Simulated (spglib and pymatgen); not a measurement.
**MgPb₂WO₆: one structure**

Space group Fm-3m (No. 225); a = 8.085 Å, b = 8.085 Å, c = 8.085 Å, α = 90.00°, β = 90.00°, γ = 90.00°

| atom | site | symmetry | x | y | z |
|---|---|---|---|---|---|
| Mg | 4b | m-3m | 0.5000 | 0.5000 | 0.5000 |
| Pb | 8c | -43m | 0.2500 | 0.2500 | 0.2500 |
| W | 4a | m-3m | 0.0000 | 0.0000 | 0.0000 |
| O | 24e | 4m.m | 0.0000 | 0.0000 | 0.2417 |

### Question
With the formal charges Mg +2, Pb +2, W +6, O -2, give the electrostatic site potentials and the Ewald energy per formula unit.

### Answer
Ewald energy -386.59 eV per MgPb2WO6 (-37301 kJ/mol). Potentials: Mg (4b) -29.53 V, Pb (8c) -19.18 V, W (4a) -58.84 V, O (24e) 23.70 V (zero of potential: the cell average). This is the point-charge term alone, without repulsion, polarisation or covalency.

The structure is the DFT-relaxed one (GGA, GGA+U or r2SCAN) of Materials Project entry mp-20056. By spglib and pymatgen, symprec 0.01 Å.
